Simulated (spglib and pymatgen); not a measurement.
# Nd$_{2}$CdCu$_{2}$: one structure

```
CELL_PARAMETERS angstrom
      2.12838    -7.23681     0.00000
      2.12838     7.23681     0.00000
      0.00000     0.00000     3.72559
ATOMIC_POSITIONS crystal
  Nd 0.36662 0.63338 0.00000
  Nd 0.63338 0.36662 0.00000
  Cd 0.00000 0.00000 0.50000
  Cu 0.20338 0.79662 0.50000
  Cu 0.79662 0.20338 0.50000
```

Task: What is the symmetry of this crystal? Give space group, standard cell and sites.

Result: Orthorhombic, point group mmm, Pearson symbol oS10; the primitive cell holds 5 atoms. Sites, in one of the equivalent choices of origin:

Space group Cmmm (No. 65); a = 4.2568 Å, b = 14.4736 Å, c = 3.7256 Å, α = 90.00°, β = 90.00°, γ = 90.00°

| atom | site | symmetry | x | y | z |
|---|---|---|---|---|---|
| Nd | 4i | m2m | 0.0000 | 0.3666 | 0.0000 |
| Cd | 2d | mmm | 0.5000 | 0.5000 | 0.5000 |
| Cu | 4j | m2m | 0.5000 | 0.2966 | 0.5000 |

Structure: Materials Project mp-1069287, relaxed with DFT. (spglib and pymatgen; tolerance 0.01 Å.)
